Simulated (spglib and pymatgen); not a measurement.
Cs$_{2}$WS$_{4}$ in Pnma

```cif
data_Cs8S16W4
_chemical_formula_sum 'Cs8 W4 S16'
_space_group_name_H-M_alt 'Pnma'
_space_group_IT_number 62
_space_group_name_Hall '-P 2ac 2n'
_cell_length_a 10.22410
_cell_length_b 7.32814
_cell_length_c 12.96988
_cell_angle_alpha 90.000
_cell_angle_beta 90.000
_cell_angle_gamma 90.000
loop_
_space_group_symop_operation_xyz
  'x, y, z'
  '-x, -y, -z'
  '-x+1/2, -y, z+1/2'
  'x+1/2, y, -z+1/2'
  'x+1/2, -y+1/2, -z+1/2'
  '-x+1/2, y+1/2, z+1/2'
  '-x, y+1/2, -z'
  'x, -y+1/2, z'
loop_
_atom_site_label
_atom_site_type_symbol
_atom_site_symmetry_multiplicity
_atom_site_Wyckoff_symbol
_atom_site_fract_x
_atom_site_fract_y
_atom_site_fract_z
_atom_site_occupancy
Cs1 Cs 4 c 0.15538 0.75000 0.10388 1
Cs2 Cs 4 c 0.03532 0.25000 0.32811 1
W1 W 4 c 0.24650 0.75000 0.42357 1
S1 S 8 d 0.16605 0.00668 0.85367 1
S2 S 4 c 0.03411 0.75000 0.39618 1
S3 S 4 c 0.21170 0.25000 0.08962 1
```

Task: How many optical modes are there at Γ, of which symmetry, and which show in IR and Raman spectra?

Result: Point group mmm, 28 atoms in the primitive cell, 84 modes. Γ = 13Ag + 8B1g + 13B2g + 8B3g + 8Au + 13B1u + 8B2u + 13B3u. Acoustic: B1u + B2u + B3u. IR active: 12B1u + 7B2u + 12B3u. Raman active: 13Ag + 8B1g + 13B2g + 8B3g. Silent: 8Au. (Labels as in phonopy's character tables, standard setting.)

Coordinates from mp-17361 of the Materials Project (computed, not measured). (spglib and pymatgen; tolerance 0.01 Å.)
